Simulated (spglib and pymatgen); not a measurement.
# CdNi(PO3)4: a form to analyse

Space group C2/c (No. 15); a = 11.941 Å, b = 8.598 Å, c = 9.731 Å, α = 90.00°, β = 117.90°, γ = 90.00°

```csv
atom,site,symmetry,x,y,z
Cd,4e,2,0.0000,0.5508,0.2500
Ni,4c,-1,0.2500,0.2500,0.0000
P,8f,1,0.0074,0.2230,0.4728
P,8f,1,0.1926,0.0011,0.2006
O,8f,1,0.0479,0.3636,0.4231
O,8f,1,0.2649,0.4205,0.1506
O,8f,1,0.2900,0.0907,0.1756
O,8f,1,0.4436,0.2603,0.0741
O,8f,1,0.0821,0.1201,0.1753
O,8f,1,0.1282,0.1138,0.5565
```

Which lines does a powder of this crystal give with Cu Kα radiation (λ = 1.54184 Å)?

Simulated powder pattern, Cu Kα, λ = 1.54184 Å (kinematic, ideal powder, no thermal factors, no anomalous dispersion; the 30 strongest lines at most, above 1 %, up to 2θ = 90°):

```tsv
2θ (°)	I/Imax (%)	hkl
13.28	22	(110)
14.20	57	(-1 1 1)
16.80	11	(200)
19.11	9.9	(111)
21.02	59	(-1 1 2)
23.13	13	(021)
24.69	11	(-3 1 1)
25.65	9.1	(-2 2 1)
26.22	44	(-3 1 2)
27.40	41	(310)
29.38	100	(022)
31.40	21	(-3 1 3)
33.98	27	(400)
35.29	12	(131)
37.00	28	(-4 2 2)
37.72	11	(023)
40.08	9.5	(-1 1 4)
40.33	9.6	(-5 1 1)
40.61	7.2	(330)
42.03	7.1	(004)
42.55	23	(-1 3 3)
45.69	7.6	(-6 0 2)
51.12	7.2	(-5 3 3)
52.95	12	(422)
54.30	11	(-1 5 1)
55.37	7.9	(-7 1 2)
57.23	7.6	(-3 3 5)
59.28	8.2	(-4 4 4)
62.08	6.5	(-1 1 6)
68.93	6.8	(-7 3 5)
```

Structure: Materials Project mp-1213935, relaxed with DFT. By spglib and pymatgen, symprec 0.01 Å.
